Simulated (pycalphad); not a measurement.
CALPHAD calculation (pycalphad, COST 507 light-alloy database (1999)), 1 atm. The data set is of 1999 and partly superseded. Diffusion is slow at the low end, where real alloys seldom reach equilibrium.

Question: How does the equilibrium phase assembly of Y-1.88Cu (at.%) change on cooling from 1950 K to 525 K?

Answer: 
```tsv
T (K)	phases above	phases below
1758.1	liquid	bcc + liquid
1752.0	bcc + liquid	hcp + liquid
1070.0	hcp + liquid	CUY + hcp
```
Changes were sought between steps of 75 K, so a narrower field can be missed.

Database names, with the compositions (at.%) that they take in these runs: CUY: Y 50 Cu 50.
